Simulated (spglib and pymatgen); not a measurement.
Space group P6₃ (No. 173); a = 9.892 Å, b = 9.892 Å, c = 5.825 Å, α = 90.00°, β = 90.00°, γ = 120.00°

| atom | site | symmetry | x | y | z |
|---|---|---|---|---|---|
| Y | 6c | 1 | 0.3575 | 0.1338 | 0.2514 |
| Cu | 2a | 3.. | 0.0000 | 0.0000 | 0.1931 |
| Ge | 2b | 3.. | 0.3333 | 0.6667 | 0.3326 |
| S | 6c | 1 | 0.0979 | 0.5202 | 0.4940 |
| S | 6c | 1 | 0.1595 | 0.2592 | 0.2154 |
| S | 2b | 3.. | 0.6667 | 0.3333 | 0.4537 |

Problem. Which lines does a powder of this crystal give with Ag Kα radiation (λ = 0.560885 Å)?

Solution. Simulated powder pattern, Ag Kα, λ = 0.560885 Å (kinematic, ideal powder, no thermal factors, no anomalous dispersion; the 30 strongest lines at most, above 1 %, up to 2θ = 30°):

```json
[
 {"2θ (°)": "3.75", "d (Å)": "8.567", "I/Imax (%)": "17", "hkl": "(1 0 -1 0)"},
 {"2θ (°)": "6.67", "d (Å)": "4.817", "I/Imax (%)": "13", "hkl": "(1 0 -1 1)"},
 {"2θ (°)": "7.51", "d (Å)": "4.284", "I/Imax (%)": "13", "hkl": "(2 0 -2 0)"},
 {"2θ (°)": "8.53", "d (Å)": "3.770", "I/Imax (%)": "22", "hkl": "(1 1 -2 1)"},
 {"2θ (°)": "9.32", "d (Å)": "3.451", "I/Imax (%)": "100", "hkl": "(2 0 -2 1)"},
 {"2θ (°)": "9.94", "d (Å)": "3.238", "I/Imax (%)": "19", "hkl": "(2 1 -3 0)+(1 2 -3 0)"},
 {"2θ (°)": "11.05", "d (Å)": "2.913", "I/Imax (%)": "32", "hkl": "(0002)"},
 {"2θ (°)": "11.37", "d (Å)": "2.830", "I/Imax (%)": "23", "hkl": "(2 1 -3 1)+(1 2 -3 1)"},
 {"2θ (°)": "11.67", "d (Å)": "2.758", "I/Imax (%)": "49", "hkl": "(1 0 -1 2)"},
 {"2θ (°)": "12.56", "d (Å)": "2.564", "I/Imax (%)": "29", "hkl": "(3 0 -3 1)"},
 {"2θ (°)": "13.02", "d (Å)": "2.473", "I/Imax (%)": "93", "hkl": "(2 2 -4 0)"},
 {"2θ (°)": "13.37", "d (Å)": "2.409", "I/Imax (%)": "34", "hkl": "(2 0 -2 2)"},
 {"2θ (°)": "13.56", "d (Å)": "2.376", "I/Imax (%)": "45", "hkl": "(3 1 -4 0)+(1 3 -4 0)"},
 {"2θ (°)": "14.65", "d (Å)": "2.200", "I/Imax (%)": "28", "hkl": "(1 3 -4 1)+(3 1 -4 1)"},
 {"2θ (°)": "14.88", "d (Å)": "2.165", "I/Imax (%)": "56", "hkl": "(2 1 -3 2)+(1 2 -3 2)"},
 {"2θ (°)": "16.04", "d (Å)": "2.010", "I/Imax (%)": "15", "hkl": "(4 0 -4 1)"},
 {"2θ (°)": "17.11", "d (Å)": "1.885", "I/Imax (%)": "40", "hkl": "(2 2 -4 2)"},
 {"2θ (°)": "17.26", "d (Å)": "1.869", "I/Imax (%)": "14", "hkl": "(1 4 -5 0)+(4 1 -5 0)"},
 {"2θ (°)": "17.32", "d (Å)": "1.862", "I/Imax (%)": "13", "hkl": "(2 3 -5 1)+(3 2 -5 1)"},
 {"2θ (°)": "17.52", "d (Å)": "1.841", "I/Imax (%)": "30", "hkl": "(3 1 -4 2)+(1 3 -4 2)"},
 {"2θ (°)": "18.13", "d (Å)": "1.780", "I/Imax (%)": "24", "hkl": "(4 1 -5 1)+(1 4 -5 1)"},
 {"2θ (°)": "18.25", "d (Å)": "1.769", "I/Imax (%)": "22", "hkl": "(2 0 -2 3)"},
 {"2θ (°)": "19.65", "d (Å)": "1.644", "I/Imax (%)": "12", "hkl": "(5 0 -5 1)"},
 {"2θ (°)": "19.82", "d (Å)": "1.629", "I/Imax (%)": "15", "hkl": "(3 2 -5 2)+(2 3 -5 2)"},
 {"2θ (°)": "20.71", "d (Å)": "1.560", "I/Imax (%)": "15", "hkl": "(2 4 -6 1)+(4 2 -6 1)"},
 {"2θ (°)": "21.50", "d (Å)": "1.504", "I/Imax (%)": "15", "hkl": "(1 3 -4 3)+(3 1 -4 3)"},
 {"2θ (°)": "23.79", "d (Å)": "1.361", "I/Imax (%)": "24", "hkl": "(1 5 -6 2)+(5 1 -6 2)"},
 {"2θ (°)": "25.42", "d (Å)": "1.275", "I/Imax (%)": "15", "hkl": "(6 1 -7 1)+(1 6 -7 1)"},
 {"2θ (°)": "25.56", "d (Å)": "1.268", "I/Imax (%)": "12", "hkl": "(4 3 -7 2)+(3 4 -7 2)"},
 {"2θ (°)": "26.11", "d (Å)": "1.242", "I/Imax (%)": "15", "hkl": "(3 1 -4 4)+(1 3 -4 4)"}
]
```

Coordinates from mp-556781 of the Materials Project (computed, not measured). By spglib and pymatgen, symprec 0.01 Å.
